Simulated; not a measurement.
NaH, closed-shell singlet (the spin of the measured ground state), most abundant isotopes (1.0078 and 22.9898 u). Constants from fifth-degree fits in 1/R to seven points on the lowest solution found; no spin–orbit coupling, no relativity up to Kr; ω_e x_e and α_e move by some per cent with the fit.

Correlated levels freeze the inner cores; with def2 sets outer-core shells near the valence are correlated too.

Programs: an electronic-structure code with Gaussian orbitals. Values without a source in brackets are computed.

At CCSD(T)/def2-QZVPP: B₀ = 4.8574 cm⁻¹, fundamental 1157 cm⁻¹.

Problem. Taking the state as ¹Σ, work out the ideal-gas entropy and heat capacity at 298.15 K and 1 bar (rigid rotor, harmonic oscillator at the fundamental, no nuclear spin).

Solution. 
Translation: S = R(1.5 ln M + 2.5 ln T − 1.1517) with M = 23.998 u gives 148.49 J/(mol K). Rotation: q = kT/(σhcB₀) = 42.7 with σ = 1 and hc/k = 1.43878 cm K, S = R(ln q + 1) = 39.52. Vibration: u = hcν/kT = 5.581, S = R(u/(eᵘ − 1) − ln(1 − e⁻ᵘ)) = 0.21. Sum S° = 188.2 J/(mol K). C_p = 7R/2 + R u² eᵘ/(eᵘ − 1)² = 30.08 J/(mol K).
